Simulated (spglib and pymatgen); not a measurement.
ZnAgF3 structure problem

An unreduced description of a crystal follows.

```cif
data_Ag2F6Zn2
_chemical_formula_sum 'Ag2 F6 Zn2'
_space_group_name_H-M_alt 'P 1'
_space_group_IT_number 1
_cell_length_a 11.30944
_cell_length_b 6.26751
_cell_length_c 11.30943
_cell_angle_alpha 25.548
_cell_angle_beta 27.655
_cell_angle_gamma 45.886
loop_
_space_group_symop_operation_xyz
  'x, y, z'
loop_
_atom_site_label
_atom_site_type_symbol
_atom_site_fract_x
_atom_site_fract_y
_atom_site_fract_z
_atom_site_occupancy
Ag1 Ag 0.55940 0.08910 0.92031 1
Ag2 Ag 0.84562 0.37531 0.92031 1
F1 F 0.76219 0.05772 0.55276 1
F2 F 0.24454 0.14178 0.31860 1
F3 F 0.01038 0.93836 0.15447 1
F4 F 0.16048 0.32262 0.52202 1
F5 F 0.64283 0.40668 0.28786 1
F6 F 0.39464 0.52604 0.68615 1
Zn1 Zn 0.36192 0.89161 0.92031 1
Zn2 Zn 0.04310 0.57279 0.92031 1
```

Question: Find the space group, the conventional cell and the occupied Wyckoff positions.

Answer: Trigonal, point group -3, Pearson symbol hR10; the primitive cell holds 10 atoms. Sites, in one of the equivalent choices of origin:

Space group R-3, hexagonal axes (No. 148); a = 5.406 Å, b = 5.406 Å, c = 16.305 Å, α = 90.00°, β = 90.00°, γ = 120.00°

| atom | site | symmetry | x | y | z |
|---|---|---|---|---|---|
| Zn | 6c | 3. | 0.0000 | 0.0000 | 0.3406 |
| Ag | 6c | 3. | 0.0000 | 0.0000 | 0.1431 |
| F | 18f | 1 | 0.0445 | 0.3231 | 0.2634 |

The structure is the DFT-relaxed one (GGA, GGA+U or r2SCAN) of Materials Project entry mp-998537. Analysis: spglib and pymatgen, 0.01 Å.
